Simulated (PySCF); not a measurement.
C4H5O2 (SMILES CC(O)=C[C]=O), doublet, geometry from GFN2-xTB. Base run: B3LYP/6-31G (PySCF).

PySCF was given this input:
```python
from pyscf import gto, scf, dft, solvent

mol = gto.Mole()
mol.atom = '''
    C    -2.278895   -0.221329    0.064970
    C    -0.796042   -0.325215    0.007878
    O    -0.324737   -1.514907   -0.490961
    C     0.049513    0.754567    0.295968
    C     1.365908    0.804828    0.142400
    O     2.538306    0.816237    0.053452
    H    -2.697309   -1.216300    0.195955
    H    -2.590803    0.416491    0.888996
    H    -2.688139    0.192877   -0.860812
    H     0.637096   -1.540257   -0.453509
    H    -0.412302    1.659450    0.662146
'''
mol.basis = '6-31g'
mol.charge = 0
mol.spin = 1
mol.verbose = 3
mol.build()

mf = dft.UKS(mol)
mf.xc = 'b3lyp'
mf.kernel()
```

Each row names what was changed in the base input (with any setting that the change needs).

| change | ΔE vs base (kJ/mol) | dipole (D) |
|---|---|---|
| base | 0.00 | 1.52 |
| model = IEF-PCM; solvent = toluene | -13.42 | 1.70 |
| model = IEF-PCM; solvent = dimethylsulfoxide | -29.4 | 1.87 |
| model = IEF-PCM; solvent = toluene; lebedev_order = 41 | -13.44 | 1.70 |
| model = IEF-PCM; solvent = 2-propanol | -27.8 | 1.86 |
| model = SS(V)PE; solvent = toluene | -13.30 | 1.70 |
| model = ddCOSMO; solvent = toluene | -11.62 | 1.68 |
| model = IEF-PCM; solvent = toluene; r_probe = 0.5 | -4.66 | 1.63 |
| model = C-PCM; solvent = toluene | -16.90 | 1.70 |
| model = IEF-PCM; solvent = toluene; lebedev_order = 11 | -13.08 | 1.70 |
| model = COSMO; solvent = toluene | -13.82 | 1.67 |
| model = IEF-PCM; solvent = toluene; vdw_scale = 1.0 | -27.0 | 1.78 |

The base is the gas phase, so ΔE is the electrostatic part of solvation at a fixed geometry, without cavity and dispersion terms.

Open shells are given as the SCF converged; they aren't shown to be the lowest states, and a large step between rows can be another state.
